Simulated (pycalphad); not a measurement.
## Phase fractions of Mg-21.81Zn-7.556Cu (wt.%)

CALPHAD calculation (pycalphad, COST 507 light-alloy database (1999)), 1 atm. These are 1990s assessments: newer ones move some temperatures and phases. Amounts are mole fractions of atoms. Diffusion is slow at the low end, where real alloys seldom reach equilibrium.

```csv
T (°C),LIQUID,HCP_A3,LAVES_C15,LAVES_C36
537,1.000,-,-,-
497,0.754,0.246,-,-
457,0.605,0.395,-,-
417,0.109,0.751,0.140,-
377,-,0.821,0.108,0.071
337,-,0.817,0.092,0.092
297,-,0.813,0.077,0.110
257,-,0.809,0.065,0.125
217,-,0.806,0.055,0.139
177,-,0.804,0.047,0.149
137,-,0.802,0.041,0.158
97,-,0.800,0.036,0.164
```

Database names, with the compositions (at.%) that they take in these runs: LAVES_C15: Zn 41-45 Mg 33 Cu 22-26; LAVES_C36: Zn 49 Mg 33 Cu 17. HCP_A3 is hcp.
